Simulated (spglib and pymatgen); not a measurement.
**SmIn₅Rh in P4/mmm**

Space group P4/mmm (No. 123); a = b = 4.6532 Å, c = 7.5138 Å, α = β = γ = 90.00°

| atom | site | symmetry | x | y | z |
|---|---|---|---|---|---|
| Sm | 1a | 4/mmm | 0.0000 | 0.0000 | 0.0000 |
| In | 4i | 2mm. | 0.0000 | 0.5000 | 0.3037 |
| In | 1c | 4/mmm | 0.5000 | 0.5000 | 0.0000 |
| Rh | 1b | 4/mmm | 0.0000 | 0.0000 | 0.5000 |

**Question.** Decompose the zone-centre vibrations into irreducible representations and say which are IR or Raman active.

**Answer.** Point group 4/mmm, 7 atoms in the primitive cell, 21 modes. Γ = A1g + B1g + 2Eg + 4A2u + B2u + 5Eu. Acoustic: A2u + Eu. IR active: 3A2u + 4Eu. Raman active: A1g + B1g + 2Eg. Silent: B2u. (Labels as in phonopy's character tables, standard setting.)

**Question.** Which tensor components does the point group allow?

**Answer.** 
```
Item                                                                                    Value
------------------------  -------------------------------------------------------------------
Point group                                                                             4/mmm
Centre of inversion                                                                       yes
Chiral (Sohncke) group                                                                     no
Spontaneous polarisation                                                            forbidden
Dielectric tensor                                       2 independent; non-zero ε11, ε22, ε33
Piezoelectric tensor                                                                 all zero
Elastic tensor            6 independent; non-zero C11, C12, C13, C22, C23, C33, C44, C55, C66
```

(Cartesian frame: a along x, b in the xy plane; Voigt indices.)

The structure is the DFT-relaxed one (GGA, GGA+U or r2SCAN) of Materials Project entry mp-1206468. Worked out with spglib and pymatgen to 0.01 Å.
